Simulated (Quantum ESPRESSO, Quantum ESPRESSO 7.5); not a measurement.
**Al2Te2, 2 layers, AA' stacking, stepped through the field along the normal**

What law, if any, do the results for Al2Te2, 2 layers, AA' stacking follow against the field along the normal?

Main program and level: Quantum ESPRESSO 7.5; plane-wave DFT, PBE, GBRV ultrasoft pseudopotentials (geometry by pw.x at PBE-D3(BJ), GBRV ultrasoft).

### Step 1. Starting point

The cell holds 8 atoms: 4 Te and 4 Al. Its edges and angles: a = 4.087 Å, b = 4.087 Å, c = 29.594 Å, α = 90.0°, β = 90.0°, γ = 120.0°. It derives from Al2Te2. Vacuum lies along c.

Set-up: Cell and atoms are relaxed without a field with a D3(BJ) correction and then held. Sawtooth field with dipole correction, 17 Å of vacuum in the starting cell, Fermi-Dirac smearing of 0.002 Ry; bands along a path at each field.

Members -0.05, 0.1, -0.1, 0.2, -0.2, 0.3 and -0.3 took the same steps and show in the table alone.

### Step 2. Relaxing cell and ions of the reference

What the set-up leaves free in this member is relaxed.

Input file ref.relax.in:

```
&control
  prefix = 'ref.relax'
  outdir = './out'
  pseudo_dir = './pseudo'
  nstep = 80
  forc_conv_thr = 0.0004
  calculation = 'vc-relax'
  etot_conv_thr = 1e-06
/
&system
  ibrav = 0
  nat = 8
  ntyp = 2
  ecutwfc = 50
  ecutrho = 250
  vdw_corr = 'grimme-d3'
  dftd3_version = 4
  occupations = 'smearing'
  smearing = 'fd'
  degauss = 0.004
/
&electrons
  conv_thr = 1e-09
  mixing_beta = 0.4
  electron_maxstep = 120
  mixing_mode = 'plain'
/
&ions
/
&cell
  cell_dofree = '2Dxy'
  press_conv_thr = 0.3
/
ATOMIC_SPECIES
  Te  127.6000  te_pbe_v1.uspp.F.UPF
  Al  26.9815  al_pbe_v1.uspp.F.UPF
CELL_PARAMETERS angstrom
  4.08720000000000 0.00000000000000 0.00000000000000
  -2.04360000000000 3.53961903034776 0.00000000000000
  0.00000000000000 0.00000000000000 29.59367758191112
ATOMIC_POSITIONS crystal
  Te  0.333333333300 0.666666666700 0.287223511727
  Al  0.000000000000 0.000000000000 0.325691843090
  Al  0.000000000000 0.000000000000 0.407466066429
  Te  0.333333333300 0.666666666700 0.445934397793
  Te  0.000000000000 0.000000000000 0.554065602207
  Al  0.333333333300 0.666666666700 0.592533933571
  Al  0.333333333300 0.666666666700 0.674308156910
  Te  0.000000000000 0.000000000000 0.712776488273
K_POINTS automatic
  12 12 1 0 0 0
```

Run with:

```console
$ OMP_NUM_THREADS=1 mpirun -n 4 pw.x -nk 4 -in ref.relax.in > ref.relax.out
```

What it wrote:

```text
Program PWSCF v.7.5 starts
[citation notice left out]

     Parallel version (MPI & OpenMP), running on       4 processor cores
     Number of MPI processes:                 4
     Threads/MPI process:                     1

     MPI processes distributed on     1 nodes
[...]
Current dimensions of program PWSCF are:
     Max number of different atomic species (ntypx) = 10
     Max number of k-points (npk) =  40000
     Max angular momentum in pseudopotentials (lmaxx) =  4
     Message from routine setup:
     using ibrav=0 with symmetry is DISCOURAGED, use correct ibrav instead

     K-points division:     npool     =       4
     Subspace diagonalization in iterative solution of the eigenvalue problem:
     a serial algorithm will be used

     G-vector sticks info
     --------------------
     sticks:   dense  smooth     PW     G-vecs:    dense   smooth      PW
     Sum        1039     823    241               193055   137981   21615

     Using Slab Decomposition

     bravais-lattice index     =            0
     lattice parameter (alat)  =       7.7237  a.u.
     unit-cell volume          =    2889.2023 (a.u.)^3
     number of atoms/cell      =            8
     number of atomic types    =            2
     number of electrons       =        36.00
     number of Kohn-Sham states=           22
     kinetic-energy cutoff     =      50.0000  Ry
     charge density cutoff     =     250.0000  Ry
     scf convergence threshold =      1.0E-09
     mixing beta               =       0.4000
     number of iterations used =            8  plain     mixing
     energy convergence thresh.=      1.0E-06
     force convergence thresh. =      4.0E-04
     press convergence thresh. =      3.0E-01
     Exchange-correlation= SLA  PW   PBE  PBE
                           (   1   4   3   4   0   0   0)
     nstep                     =           80

     celldm(1)=   7.723689  celldm(2)=   0.000000  celldm(3)=   0.000000
     celldm(4)=   0.000000  celldm(5)=   0.000000  celldm(6)=   0.000000

     crystal axes: (cart. coord. in units of alat)
               a(1) = (   1.000000   0.000000   0.000000 )
               a(2) = (  -0.500000   0.866025   0.000000 )
               a(3) = (   0.000000   0.000000   7.240575 )

     reciprocal axes: (cart. coord. in units 2 pi/alat)
               b(1) = (  1.000000  0.577350 -0.000000 )
               b(2) = (  0.000000  1.154701  0.000000 )
               b(3) = (  0.000000 -0.000000  0.138111 )

     PseudoPot. # 1 for Te read from file:
     ./pseudo/te_pbe_v1.uspp.F.UPF
     Pseudo is Ultrasoft + core correction, Zval =  6.0
     Generated by new atomic code, or converted to UPF format
     Using radial grid of  891 points,  5 beta functions with:
                l(1) =   0
                l(2) =   0
                l(3) =   1
                l(4) =   1
                l(5) =   2
     Q(r) pseudized with  6 coefficients,  rinner =    1.800   1.800   1.800
                                                       1.800   1.800

     PseudoPot. # 2 for Al read from file:
     ./pseudo/al_pbe_v1.uspp.F.UPF
     Pseudo is Ultrasoft + core correction, Zval =  3.0
     Generated by new atomic code, or converted to UPF format
     Using radial grid of  893 points,  3 beta functions with:
                l(1) =   0
                l(2) =   1
                l(3) =   2
     Q(r) pseudized with  8 coefficients,  rinner =    0.900   0.900   0.900
                                                       0.900   0.900

     atomic species   valence    mass     pseudopotential
     Te                6.00   127.60000     Te( 1.00)
     Al                3.00    26.98150     Al( 1.00)

     12 Sym. Ops., with inversion, found ( 6 have fractional translation)

   Cartesian axes

     site n.     atom                  positions (alat units)
         1        Te     tau(   1) = (  -0.0000000   0.5773503   2.0796633  )
         2        Al     tau(   2) = (   0.0000000   0.0000000   2.3581962  )
         3        Al     tau(   3) = (   0.0000000   0.0000000   2.9502886  )
         4        Te     tau(   4) = (  -0.0000000   0.5773503   3.2288214  )
         5        Te     tau(   5) = (   0.0000000   0.0000000   4.0117535  )
         6        Al     tau(   6) = (  -0.0000000   0.5773503   4.2902863  )
         7        Al     tau(   7) = (  -0.0000000   0.5773503   4.8823787  )
         8        Te     tau(   8) = (   0.0000000   0.0000000   5.1609115  )

     --------------------------------------------
     DFT-D3 Dispersion Correction (3-body terms):
     --------------------------------------------
       Reference C6 values for interpolation:

         atom   Coordination number   C6
         Al         0.000          1081.08
         Al         0.965           875.51
         Al         1.931           513.50
         Al         2.915           307.19
         Te         0.000           851.07
         Te         0.981           850.20
         Te         1.964           837.16

       Values used:

         atom   Coordination number  R0_AB[au]  C6      C8
         Te         3.204            3.676    837.16  84978.06
         Al         4.034            3.789    307.19  29441.34
         Al         4.051            3.789    307.19  29441.34
         Te         3.397            3.676    837.16  84978.06
         Te         3.397            3.676    837.16  84978.06
         Al         4.051            3.789    307.19  29441.34
         Al         4.034            3.789    307.19  29441.34
         Te         3.204            3.676    837.16  84978.06

         Molecular C6 ( Ry / a.u.^6 ) =     34470.78

     number of k points=    19  Fermi-Dirac smearing, width (Ry)=  0.0040
                       cart. coord. in units 2pi/alat
        k(    1) = (   0.0000000   0.0000000   0.0000000), wk =   0.0138889
        k(    2) = (   0.0000000   0.0962250   0.0000000), wk =   0.0833333
        k(    3) = (   0.0000000   0.1924501   0.0000000), wk =   0.0833333
        k(    4) = (   0.0000000   0.2886751   0.0000000), wk =   0.0833333
        k(    5) = (   0.0000000   0.3849002   0.0000000), wk =   0.0833333
        k(    6) = (   0.0000000   0.4811252   0.0000000), wk =   0.0833333
        k(    7) = (   0.0000000  -0.5773503   0.0000000), wk =   0.0416667
        k(    8) = (   0.0833333   0.1443376   0.0000000), wk =   0.0833333
        k(    9) = (   0.0833333   0.2405626   0.0000000), wk =   0.1666667
        k(   10) = (   0.0833333   0.3367877   0.0000000), wk =   0.1666667
[...]
new conv_thr            =       0.0000000008 Ry

     new unit-cell volume =   2915.07658 a.u.^3 (   431.96978 Ang^3 )
     density =      2.37691 g/cm^3

CELL_PARAMETERS (angstrom)
   4.105460699   0.000000000   0.000000000
  -2.052730349   3.555433259   0.000000000
   0.000000000   0.000000000  29.593677582

ATOMIC_POSITIONS (crystal)
Te               0.3333333333        0.6666666667        0.2858530787
Al              -0.0000000000        0.0000000000        0.3254689899
Al              -0.0000000000       -0.0000000000        0.4076318531
Te               0.3333333333        0.6666666667        0.4470522485
Te               0.0000000000        0.0000000000        0.5529477515
Al               0.3333333333        0.6666666667        0.5923681469
Al               0.3333333333        0.6666666667        0.6745310101
Te              -0.0000000000       -0.0000000000        0.7141469213

[...]
NEW-OLD atomic charge density approx. for the potential
     New effective cutoffs (rho, wfc):  249.22   49.99

     negative rho (up, down):  2.135E-04 0.000E+00

     total cpu time spent up to now is       95.3 secs

     per-process dynamical memory:   184.7 Mb

     Self-consistent Calculation

     iteration #  1     ecut=    50.00 Ry     beta= 0.40
     Davidson diagonalization with overlap
     ethr =  1.00E-06,  avg # of iterations =  7.0

     negative rho (up, down):  1.890E-04 0.000E+00

     total cpu time spent up to now is      101.3 secs

     total energy              =    -133.18091152 Ry
     estimated scf accuracy    <       0.00013711 Ry

[...]
iteration #  9     ecut=    50.00 Ry     beta= 0.40
[...]
negative rho (up, down):  1.681E-04 0.000E+00

[...]
End of self-consistent calculation

[...]
the Fermi energy is     1.1070 ev

!    total energy              =    -133.18094486 Ry
     estimated scf accuracy    <          4.5E-10 Ry
     smearing contrib. (-TS)   =      -0.00000336 Ry
     internal energy E=F+TS    =    -133.18094150 Ry

     The total energy is F=E-TS. E is the sum of the following terms:
     one-electron contribution =    -635.39350042 Ry
     hartree contribution      =     326.92019647 Ry
     xc contribution           =     -74.93598701 Ry
     ewald contribution        =     250.38995813 Ry
     DFT-D3 Dispersion         =      -0.16160868 Ry

     convergence has been achieved in   9 iterations

     negative rho (up, down):  1.681E-04 0.000E+00

     Forces acting on atoms (cartesian axes, Ry/au):

     atom    1 type  1   force =    -0.00000000    0.00000000   -0.02528304
     atom    2 type  2   force =     0.00000000    0.00000000   -0.00960131
     atom    3 type  2   force =    -0.00000000   -0.00000000    0.00678841
     atom    4 type  1   force =     0.00000000    0.00000000    0.01922208
     atom    5 type  1   force =    -0.00000000   -0.00000000   -0.01922208
     atom    6 type  2   force =    -0.00000000   -0.00000000   -0.00678841
     atom    7 type  2   force =     0.00000000    0.00000000    0.00960131
     atom    8 type  1   force =    -0.00000000   -0.00000000    0.02528304

     Total force =     0.047895     Total SCF correction =     0.000043

     Computing stress (Cartesian axis) and pressure

     negative rho (up, down):  1.681E-04 0.000E+00
          total   stress  (Ry/bohr**3)                   (kbar)     P=       14.40
   0.00004253  -0.00000000   0.00000000            6.26       -0.00        0.00
  -0.00000000   0.00004253   0.00000000           -0.00        6.26        0.00
   0.00000000   0.00000000   0.00020860            0.00        0.00       30.69

     Energy error            =      4.6E-03 Ry
     Gradient error          =      2.5E-02 Ry/Bohr
     Cell gradient error     =      6.3E+00 kbar

     number of scf cycles    =   3
     number of bfgs steps    =   2

     enthalpy           old  =    -133.1763560404 Ry
     enthalpy           new  =    -133.1809448573 Ry

     CASE: enthalpy          _new < enthalpy          _old

     new trust radius        =       0.0602171620 bohr
     new conv_thr            =       0.0000000006 Ry

     new unit-cell volume =   2931.42541 a.u.^3 (   434.39243 Ang^3 )
     density =      2.36366 g/cm^3

CELL_PARAMETERS (angstrom)
   4.116957075   0.000000000   0.000000000
  -2.058478538   3.565389413   0.000000000
   0.000000000   0.000000000  29.593677582

ATOMIC_POSITIONS (crystal)
Te               0.3333333333        0.6666666667        0.2847763098
Al               0.0000000000        0.0000000000        0.3251258982
Al              -0.0000000000       -0.0000000000        0.4078759354
Te               0.3333333333        0.6666666667        0.4478874628
Te              -0.0000000000        0.0000000000        0.5521125372
Al               0.3333333333        0.6666666667        0.5921240646
Al               0.3333333333        0.6666666667        0.6748741018
Te              -0.0000000000       -0.0000000000        0.7152236902

[...]
NEW-OLD atomic charge density approx. for the potential
     New effective cutoffs (rho, wfc):  248.88   49.98

     negative rho (up, down):  2.341E-04 0.000E+00

     total cpu time spent up to now is      129.5 secs

     per-process dynamical memory:   184.7 Mb

[...]
!    total energy              =    -133.18604354 Ry
[...]
Total force =     0.035285     Total SCF correction =     0.000033
[...]
number of bfgs steps    =   3
[...]
new trust radius        =       0.0903257430 bohr
[...]
!    total energy              =    -133.19032247 Ry
[...]
Total force =     0.019467     Total SCF correction =     0.000012
[...]
number of bfgs steps    =   4
[...]
new trust radius        =       0.0650636269 bohr
[...]
!    total energy              =    -133.19150099 Ry
[...]
Total force =     0.012303     Total SCF correction =     0.000006
[...]
number of bfgs steps    =   5
[...]
new trust radius        =       0.0249363305 bohr
[...]
!    total energy              =    -133.19190762 Ry
[...]
Total force =     0.010833     Total SCF correction =     0.000030
[...]
number of bfgs steps    =   6
[...]
new trust radius        =       0.0274299635 bohr
[...]
Total force =     0.021708     Total SCF correction =     0.000028
[...]
number of bfgs steps    =  16
[...]
new trust radius        =       0.0792681295 bohr
[...]
!    total energy              =    -133.20024940 Ry
[...]
Total force =     0.018980     Total SCF correction =     0.000015
[...]
number of bfgs steps    =  17
[...]
new trust radius        =       0.1189021942 bohr
[...]
Self-consistent Calculation

     iteration #  1     ecut=    50.00 Ry     beta= 0.40
     Davidson diagonalization with overlap
     ethr =  1.00E-06,  avg # of iterations =  9.4

     negative rho (up, down):  1.945E-04 0.000E+00

     total cpu time spent up to now is      715.6 secs

     total energy              =    -133.20113281 Ry
     estimated scf accuracy    <       0.00113437 Ry

[...]
iteration # 13     ecut=    50.00 Ry     beta= 0.40
[...]
negative rho (up, down):  1.465E-04 0.000E+00

[...]
End of self-consistent calculation

          k = 0.0000 0.0000 0.0000 ( 17231 PWs)   bands (ev):

   -11.5336 -11.3443 -11.2913 -11.1788  -5.1206  -4.8110  -3.1475  -2.4094
    -0.4427  -0.442
[key lines of the parts left out:]
total energy              =    -133.20122823 Ry
the Fermi energy is     1.1251 ev
convergence has been achieved in  10 iterations
```

The job ended after 16 min (4 MPI ranks of Arm Neoverse V2, shared host; peak memory 1.2 GiB; 66 min of CPU time).

The steps of the relaxation (22 of 24):

```
step  energy less that of the first step (eV)  largest force (eV/Å)  volume (Å³)
   1                                   0.0000                0.9383       428.14
   2                                  -0.0707                0.7892       430.09
   3                                  -0.1331                0.6501       431.97
   4                                  -0.2025                0.4686       434.39
   5                                  -0.2607                0.2431       437.35
   6                                  -0.2768                0.1843       438.57
   8                                  -0.2899                0.1434       436.93
   9                                  -0.3013                0.2307       434.43
  10                                  -0.3157                0.3162       430.15
  11                                  -0.3296                0.3540       423.81
  12                                  -0.3378                0.2893       420.81
  13                                  -0.3473                0.1437       418.77
  14                                  -0.3550                0.1850       418.30
  15                                  -0.3612                0.2640       418.95
  16                                  -0.3696                0.3018       419.85
  17                                  -0.3818                0.3039       421.00
  19                                  -0.4091                0.1559       423.05
  20                                  -0.4146                0.0436       423.22
  21                                  -0.4150                0.0131       422.87
  22                                  -0.4150                0.0057       422.70
  23                                  -0.4150                0.0035       422.63
  24                                  -0.4150                0.0035       422.63
```

```
cell as run  before  after  change
      a (Å)   4.087  4.061  -0.6 %
      b (Å)   4.087  4.061  -0.6 %
```

The atoms that moved most (Å, along periodic axes as changes of fractional coordinates times the final cell, across vacuum about the mean position):

```
atom     dx     dy      dz  length
 Te1  0.000  0.000  -0.563   0.563
 Te8  0.000  0.000   0.563   0.563
 Al7  0.000  0.000   0.408   0.408
 Al2  0.000  0.000  -0.408   0.408
 Al3  0.000  0.000  -0.282   0.282
 Al6  0.000  0.000   0.282   0.282
 Te4  0.000  0.000  -0.127   0.127
 Te5  0.000  0.000   0.127   0.127
```

 The last row is no step: it is a fresh SCF in the final cell with a new plane-wave basis, +0 meV from the row before.

This step gave:

* free energy: -1812.3009 eV
* Fermi energy: 1.119 eV

(Continued in part 2 of 4.)

[Logs are printed without paths, hosts, clocks, repeated set-up lines and the standing remarks that a program may print on its own settings, such as how far it seeks lower states.]

[Hosts, paths, dates, database ids (printed as entryN), source tags and the programs' standing remarks are cut or masked in the printed files.]

[Maps of the electrostatic potential energy from the unnamed code leave out the sawtooth potential of an applied field or a dipole correction, so their vacuum need not be flat; planar profiles and work functions include it.]
